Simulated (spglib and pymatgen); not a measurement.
## NiPRh in P4/nmm

```cif
data_Ni2P2Rh2
_chemical_formula_sum 'Ni2 P2 Rh2'
_space_group_name_H-M_alt 'P4/nmm :1'
_space_group_IT_number 129
_space_group_name_Hall 'P 4ab 2ab -1ab'
_cell_length_a 3.49405
_cell_length_b 3.49405
_cell_length_c 5.82834
_cell_angle_alpha 90.000
_cell_angle_beta 90.000
_cell_angle_gamma 90.000
loop_
_space_group_symop_operation_xyz
  'x, y, z'
  '-y+1/2, x+1/2, z'
  '-x, -y, z'
  'y+1/2, -x+1/2, z'
  'x+1/2, -y+1/2, -z'
  '-y, -x, -z'
  '-x+1/2, y+1/2, -z'
  'y, x, -z'
  '-x+1/2, -y+1/2, -z'
  'y, -x, -z'
  'x+1/2, y+1/2, -z'
  '-y, x, -z'
  '-x, y, z'
  'y+1/2, x+1/2, z'
  'x, -y, z'
  '-y+1/2, -x+1/2, z'
loop_
_atom_site_label
_atom_site_type_symbol
_atom_site_symmetry_multiplicity
_atom_site_Wyckoff_symbol
_atom_site_fract_x
_atom_site_fract_y
_atom_site_fract_z
_atom_site_occupancy
Ni1 Ni 2 a 0.00000 0.00000 0.00000 1
P1 P 2 c 0.50000 0.00000 0.24669 1
Rh1 Rh 2 c 0.00000 0.50000 0.36848 1
```

Task: Describe the stacking of atomic layers parallel to (100) and the surface mesh of an ideal cut.

Result: Surface mesh 3.494 Å × 5.828 Å, angle 90.0°, area 20.36 Å². The stacking repeats (up to a lateral shift) every 3.494 Å. Layers (atoms within 0.1 Å grouped), per mesh:

```json
[
 {"layer": "1", "height (Å)": "0.00", "atoms": "Ni P Rh", "gap to next (Å)": "1.75"},
 {"layer": "2", "height (Å)": "1.75", "atoms": "Ni P Rh", "gap to next (Å)": "1.75"}
]
```

Structure: Materials Project mp-1018823, relaxed with DFT. By spglib and pymatgen, symprec 0.01 Å.
